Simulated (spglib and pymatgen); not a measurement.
# SbH₇F₁₂ structure problem

```
CELL_PARAMETERS angstrom
      7.16943    -2.97391     0.00000
      7.16943     2.97391     0.00000
     -1.72169     0.00000     4.76748
ATOMIC_POSITIONS crystal
  Sb 0.00050 0.99950 0.00000
  H  0.80350 0.82190 0.43450
  H  0.17810 0.19650 0.56550
  H  0.71790 0.73990 0.02590
  H  0.26010 0.28210 0.97410
  H  0.63460 0.63980 0.63250
  H  0.36020 0.36540 0.36750
  H  0.50170 0.49830 0.50000
  F  0.91690 0.91410 0.61190
  F  0.08590 0.08310 0.38810
  F  0.57530 0.57130 0.45730
  F  0.42870 0.42470 0.54270
  F  0.71670 0.73050 0.82430
  F  0.26950 0.28330 0.17570
  F  0.85740 0.30180 0.91910
  F  0.69820 0.14260 0.08090
  F  0.14390 0.69750 0.08220
  F  0.30250 0.85610 0.91780
  F  0.72810 0.75990 0.30890
  F  0.24010 0.27190 0.69110
```

Question: Give the reciprocal lattice vectors (with 2π) and the volume of the Brillouin zone.

Answer: rows in 1/Å:
```
 0.4382  -1.0564   0.1582
 0.4382   1.0564   0.1582
 0.0000   0.0000   1.3179
```

Zone volume 1.220 Å⁻³.

Question: How many irreducible k-points remain of a Γ-centred 4×4×6 mesh, with time reversal?

Answer: 34 of 96.

Structure: Materials Project mp-1219573, relaxed with DFT. Analysis: spglib and pymatgen, 0.01 Å.
